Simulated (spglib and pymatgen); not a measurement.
# Gd2Ni7: a form to analyse

This cell was written in a non-standard basis with a shifted origin.

```xyz
18
Lattice="-21.7644 -10.4540 -1.5383 -9.0924 -8.1594 1.7906 1.0383 -1.6597 4.5431" Properties=species:S:1:pos:R:3 pbc="T T T"
Gd   -26.2515   -15.1694     0.0205
Gd   -23.2775   -13.3753    -0.0038
Gd   -10.6014    -8.4036     1.6088
Gd    -7.6274    -6.6097     1.5845
Ni   -16.9395   -10.8895     0.8025
Ni   -19.8065   -13.7620     3.1018
Ni    -8.9244    -8.5351     3.8709
Ni   -15.8525    -8.8965    -0.0645
Ni   -13.5532    -8.8469     0.7748
Ni   -16.4204   -11.7194     3.0741
Ni   -12.3933    -6.8098    -0.0928
Ni   -19.2301   -10.9339    -0.0369
Ni    -8.9340    -4.7231    -0.1211
Ni   -13.0340    -9.6767     3.0464
Ni   -20.3257   -12.9321     0.8302
Ni   -23.9165   -14.9038     2.2773
Ni   -27.3026   -16.9464     2.3049
Ni   -14.6489   -10.8451     1.6419
```

Question: Reduce this cell to its standard setting and name the space group.

Answer: Trigonal, point group -3m, Pearson symbol hR18; the primitive cell holds 18 atoms. Sites, in one of the equivalent choices of origin:

Space group R-3m, hexagonal axes (No. 166); a = b = 4.9470 Å, c = 36.0370 Å, α = β = 90.00°, γ = 120.00°

| atom | site | symmetry | x | y | z |
|---|---|---|---|---|---|
| Gd | 6c | 3m | 0.0000 | 0.0000 | 0.0509 |
| Gd | 6c | 3m | 0.0000 | 0.0000 | 0.1473 |
| Ni | 6c | 3m | 0.0000 | 0.0000 | 0.2784 |
| Ni | 6c | 3m | 0.0000 | 0.0000 | 0.3879 |
| Ni | 18h | .m | 0.5000 | 0.5000 | 0.1097 |
| Ni | 9e | .2/m | 0.0000 | 0.5000 | 0.0000 |
| Ni | 3b | -3m | 0.0000 | 0.0000 | 0.5000 |

The structure is the DFT-relaxed one (GGA, GGA+U or r2SCAN) of Materials Project entry mp-669713. Worked out with spglib and pymatgen to 0.01 Å.
